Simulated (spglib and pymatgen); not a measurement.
**Tb(CuS)3 in R-3**

Space group R-3, hexagonal axes (No. 148); a = 6.6589 Å, b = 6.6589 Å, c = 19.1042 Å, α = 90.00°, β = 90.00°, γ = 120.00°

```
atom  site  symmetry       x       y       z
----  ----  --------  ------  ------  ------
Tb      6c        3.  0.0000  0.0000  0.1665
Cu     18f         1  0.3339  0.0076  0.2899
S      18f         1  0.0012  0.3355  0.0821
```

Generate every atomic position in the conventional cell.

42 atoms, in fractional coordinates:

```
atom       x       y       z
----  ------  ------  ------
Tb    0.0000  0.0000  0.1665
Tb    0.0000  0.0000  0.8335
Tb    0.3333  0.6667  0.5002
Tb    0.3333  0.6667  0.8332
Tb    0.6667  0.3333  0.1668
Tb    0.6667  0.3333  0.4998
Cu    0.0006  0.3409  0.6232
Cu    0.0070  0.3328  0.9566
Cu    0.0076  0.6737  0.7101
Cu    0.3257  0.9930  0.9566
Cu    0.3263  0.3339  0.7101
Cu    0.3328  0.3257  0.0434
Cu    0.3339  0.0076  0.2899
Cu    0.3404  0.9994  0.6232
Cu    0.3409  0.3404  0.3768
Cu    0.6591  0.6596  0.6232
Cu    0.6596  0.0006  0.3768
Cu    0.6661  0.9924  0.7101
Cu    0.6672  0.6743  0.9566
Cu    0.6737  0.6661  0.2899
Cu    0.6743  0.0070  0.0434
Cu    0.9924  0.3263  0.2899
Cu    0.9930  0.6672  0.0434
Cu    0.9994  0.6591  0.3768
S     0.0010  0.3321  0.4154
S     0.0012  0.3355  0.0821
S     0.0022  0.6676  0.2512
S     0.3312  0.9990  0.4154
S     0.3321  0.3312  0.5846
S     0.3324  0.3345  0.2512
S     0.3343  0.9988  0.0821
S     0.3345  0.0022  0.7488
S     0.3355  0.3343  0.9179
S     0.6645  0.6657  0.0821
S     0.6655  0.9978  0.2512
S     0.6657  0.0012  0.9179
S     0.6676  0.6655  0.7488
S     0.6679  0.6688  0.4154
S     0.6688  0.0010  0.5846
S     0.9978  0.3324  0.7488
S     0.9988  0.6645  0.9179
S     0.9990  0.6679  0.5846
```

The structure is the DFT-relaxed one (GGA, GGA+U or r2SCAN) of Materials Project entry mp-1217848. By spglib and pymatgen, symprec 0.01 Å.
